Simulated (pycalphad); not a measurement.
Phase fractions of Cu-34.16Cr (wt.%)

Source of the numbers: pycalphad with the COST 507 light-alloy database (1999); pressure 1 atm. These are 1990s assessments: newer ones move some temperatures and phases. Amounts are mole fractions of atoms. Kinetics are ignored, which matters at the lower temperatures.

```tsv
T (K)	liquid	bcc	fcc
1875	1.000	-	-
1800	0.941	0.059	-
1725	0.717	0.283	-
1650	0.670	0.330	-
1575	0.649	0.351	-
1500	0.637	0.363	-
1425	0.629	0.371	-
1350	0.623	0.377	-
1275	-	0.385	0.615
1200	-	0.386	0.614
1125	-	0.387	0.613
1050	-	0.388	0.612
975	-	0.388	0.612
900	-	0.388	0.612
825	-	0.388	0.612
750	-	0.388	0.612
675	-	0.388	0.612
600	-	0.388	0.612
525	-	0.388	0.612
```
